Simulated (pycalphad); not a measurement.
Solubility of Cu in hcp Y

Source of the numbers: pycalphad with the COST 507 light-alloy database (1999); pressure 1 atm. These are 1990s assessments: newer ones move some temperatures and phases. Kinetics are ignored, which matters at the lower temperatures.

Each column gives the Cu content (wt.%) of the matrix in two-phase equilibrium with that one phase alone, all others suspended, so the columns of phases that are not stable there are metastable solubilities; "dissolved" means that the alloy named is a single phase.

| T (K) | against CUY | against CU2Y_H | against CU2Y_R | stable phases of Y-11.2Cu (wt.%) |
|---|---|---|---|---|
| 500 | 1.4e-7 | 5.5e-6 | 2.2e-6 | CUY + hcp |
| 660 | 2.0e-6 | 2.6e-5 | 1.5e-5 | CUY + hcp |
| 810 | 9.2e-6 | 6.3e-5 | 4.8e-5 | CUY + hcp |
| 960 | 2.6e-5 | 0.00012 | 0.00010 | CUY + hcp |
| 1120 | 5.9e-5 | 0.00019 | 0.00019 | hcp + liquid |
| 1280 | 0.00011 | 0.00027 | 0.00029 | hcp + liquid |
| 1430 | 0.00017 | 0.00035 | 0.00041 | hcp + liquid |
| 1580 | 0.00024 | 0.00043 | 0.00053 | hcp + liquid |

### Question
Fit ln x(Cu) against 1/T for the solubility against CUY (mole fractions, points under 5 at.%).

### Answer
The slope gives Q ≈ 45 kJ per mole of dissolved Cu, with a prefactor of about 0.00011; the line misses the points by up to 0.0014 %.

Database names, with the compositions (at.%) that they take in these runs: CUY: Y 50 Cu 50; CU2Y_H: Cu 67 Y 33; CU2Y_R: Cu 67 Y 33.
